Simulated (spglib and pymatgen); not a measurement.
```cif
data_CdNd
_chemical_formula_sum 'Nd1 Cd1'
_space_group_name_H-M_alt 'Pm-3m'
_space_group_IT_number 221
_space_group_name_Hall '-P 4 2 3'
_cell_length_a 3.84461
_cell_length_b 3.84461
_cell_length_c 3.84461
_cell_angle_alpha 90.000
_cell_angle_beta 90.000
_cell_angle_gamma 90.000
loop_
_atom_site_label
_atom_site_type_symbol
_atom_site_symmetry_multiplicity
_atom_site_Wyckoff_symbol
_atom_site_fract_x
_atom_site_fract_y
_atom_site_fract_z
_atom_site_occupancy
Nd1 Nd 1 b 0.50000 0.50000 0.50000 1
Cd1 Cd 1 a 0.00000 0.00000 0.00000 1
```

### Question
Decompose the zone-centre vibrations into irreducible representations and say which are IR or Raman active.

### Answer
Point group m-3m, 2 atoms in the primitive cell, 6 modes. Γ = 2T1u. Acoustic: T1u. IR active: T1u. Raman active: none. Silent: none. (Labels as in phonopy's character tables, standard setting.)

Coordinates from mp-1059 of the Materials Project (computed, not measured). (spglib and pymatgen; tolerance 0.01 Å.)
